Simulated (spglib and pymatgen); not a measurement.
## Bi2Te2WO10: a form to analyse

Space group C2/c (No. 15); a = 12.6864 Å, b = 5.7077 Å, c = 12.4814 Å, α = γ = 90.00°, β = 91.24°

```csv
atom,site,symmetry,x,y,z
Bi,8f,1,0.0910,0.2419,0.0433
Te,8f,1,0.1907,0.2670,0.3591
W,4e,2,0.0000,0.1766,0.7500
O,8f,1,0.0752,0.3958,0.4386
O,8f,1,0.0008,0.0925,0.9010
O,8f,1,0.1148,0.1128,0.2448
O,8f,1,0.2171,0.0003,0.4512
O,8f,1,0.3891,0.1235,0.2560
```

Task: With the formal charges Bi +3, Te +4, W +6, O -2, give the electrostatic site potentials and the Ewald energy per formula unit.

Result: Ewald energy -663.76 eV per Bi2Te2WO10 (-64043 kJ/mol). Potentials: Bi (8f) -31.55 V, Te (8f) -39.57 V, W (4e) -60.02 V, O (8f at 0.075, 0.396, 0.439) 20.08 V, O (8f at 0.001, 0.093, 0.901) 23.05 V, O (8f at 0.115, 0.113, 0.245) 24.94 V, O (8f at 0.217, 0.000, 0.451) 21.73 V, O (8f at 0.389, 0.123, 0.256) 25.56 V (zero of potential: the cell average). This is the point-charge term alone, without repulsion, polarisation or covalency.

Coordinates from mp-559837 of the Materials Project (computed, not measured). (spglib and pymatgen; tolerance 0.01 Å.)
